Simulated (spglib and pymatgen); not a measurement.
The cell below is in an arbitrary setting: basis, origin, orientation and order of atoms are not standard.

```xyz
3
Lattice="4.5534 9.0016 3.3290 -4.0633 -1.3254 -1.3168 0.3504 -4.3707 0.8806" Properties=species:S:1:pos:R:3 pbc="T T T"
C      0.9870     2.0811     1.4841
C      0.3033     1.0322     1.4038
Sr    -1.2113    -1.2914     1.2258
```

Task: Determine the space group and list the independent atoms.

Result: Tetragonal, point group 4/mmm, Pearson symbol tI6; the primitive cell holds 3 atoms. Sites, in one of the equivalent choices of origin:

Space group I4/mmm (No. 139); a = b = 4.098 Å, c = 6.813 Å, α = β = γ = 90.00°

```tsv
atom	site	symmetry	x	y	z
Sr	2a	4/mmm	0.0000	0.0000	0.0000
C	4e	4mm	0.0000	0.0000	0.4079
```

The structure is the DFT-relaxed one (GGA, GGA+U or r2SCAN) of Materials Project entry mp-2630. Worked out with spglib and pymatgen to 0.01 Å.
